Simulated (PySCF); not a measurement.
Gas-phase reaction: 2 GaF + O2 ⇌ Ga2O + F2O

Computed with PySCF (xtb for GFN2) and rigid-rotor harmonic-oscillator thermochemistry at 1 bar. † marks an energy on the PBE0/def2-TZVP geometry and frequencies; other levels use their own. CCSD(T) freezes the core. 6-31G* has spherical d functions here. Open shells (unrestricted): O2 (multiplicity 3); the rest are closed-shell singlets. GFN2 has no spin-polarisation term. Ga: all electrons, no relativistic terms. CCSD(T) isn't extrapolated to the basis-set limit; its ΔH°(298 K) is 417.7 kJ in def2-SVP and 394.8 kJ in def2-TZVPP. The harmonic model lacks anharmonicity and excited electronic states, which grow with temperature; levels with a mode under 35 cm⁻¹ are left out. Soft modes under 120 cm⁻¹ make the harmonic entropy rough for Ga2O.

ΔH° and ΔS° at 298 K: BLYP/def2-TZVP† 394 kJ, -128 J/K; CCSD(T)/def2-TZVPP† 395 kJ, -128 J/K; GFN2-xTB 204 kJ, -139 J/K; HF/6-31G* 548 kJ, -124 J/K; M06-2X/def2-TZVP† 411 kJ, -128 J/K.

With the heat capacities included, give log10 K (1 bar) at 600, 1000, 1200, 1400, 1600 K from BLYP/def2-TZVP†, CCSD(T)/def2-TZVPP†, GFN2-xTB, HF/6-31G*, M06-2X/def2-TZVP†.


```csv
T (K),BLYP/def2-TZVP†,CCSD(T)/def2-TZVPP†,GFN2-xTB,HF/6-31G*,M06-2X/def2-TZVP†
600,-40.9,-41.0,-25.0,-54.2,-42.4
1000,-27.1,-27.2,-17.8,-35.0,-28.0
1200,-23.6,-23.7,-15.9,-30.2,-24.4
1400,-21.2,-21.2,-14.6,-26.8,-21.8
1600,-19.3,-19.3,-13.6,-24.2,-19.8
```
